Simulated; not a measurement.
**CdO: one structure**

Space group F-43m (No. 216); a = b = c = 5.1342 Å, α = β = γ = 90.00°

```csv
atom,site,symmetry,x,y,z
O,4d,-43m,0.7500,0.7500,0.7500
Cd,4a,-43m,0.0000,0.0000,0.0000
```

Task: Which lines does a powder of this crystal give with Co Kα radiation (λ = 1.79026 Å)?

Result: Simulated powder pattern, Co Kα, λ = 1.79026 Å (kinematic, ideal powder, no thermal factors, no anomalous dispersion; the 30 strongest lines at most, above 1 %, up to 2θ = 90°):

```json
[
 {"2θ (°)": "35.15", "d (Å)": "2.964", "I/Imax (%)": "100", "hkl": "(111)"},
 {"2θ (°)": "40.82", "d (Å)": "2.567", "I/Imax (%)": "36", "hkl": "(200)"},
 {"2θ (°)": "59.09", "d (Å)": "1.815", "I/Imax (%)": "42", "hkl": "(220)"},
 {"2θ (°)": "70.65", "d (Å)": "1.548", "I/Imax (%)": "39", "hkl": "(311)"},
 {"2θ (°)": "74.31", "d (Å)": "1.482", "I/Imax (%)": "8.7", "hkl": "(222)"},
 {"2θ (°)": "88.44", "d (Å)": "1.284", "I/Imax (%)": "6.8", "hkl": "(400)"}
]
```

The structure was relaxed: PBE, not spin-polarised, no dispersion term. This is a model phase: the elements were set into a structure type, and it need not exist. Worked out with spglib and pymatgen to 0.01 Å.
